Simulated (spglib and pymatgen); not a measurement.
```
CELL_PARAMETERS angstrom
      7.80902     0.00000     0.00000
     -3.90451     6.76281     0.00000
      0.00000     0.00000     3.87869
ATOMIC_POSITIONS crystal
  Eu 0.00000 0.00000 0.00000
  Al 0.78585 0.57170 0.50000
  Al 0.21415 0.42830 0.50000
  Al 0.21415 0.78585 0.50000
  Al 0.78585 0.21415 0.50000
  Al 0.42830 0.21415 0.50000
  Al 0.57170 0.78585 0.50000
  Al 0.50000 0.00000 0.00000
  Al 0.50000 0.50000 0.00000
  Al 0.00000 0.50000 0.00000
  Co 0.66667 0.33333 0.00000
  Co 0.33333 0.66667 0.00000
```

Task: Give the reciprocal lattice vectors (with 2π) and the volume of the Brillouin zone.

Result: rows in 1/Å:
```
0.8046  0.4645  0.0000
0.0000  0.9291  0.0000
0.0000  0.0000  1.6199
```

Zone volume 1.211 Å⁻³.

Task: How many irreducible k-points remain of a Γ-centred 6×6×10 mesh, with time reversal?

Result: 42 of 360.

Coordinates from mp-21407 of the Materials Project (computed, not measured). (spglib and pymatgen; tolerance 0.01 Å.)
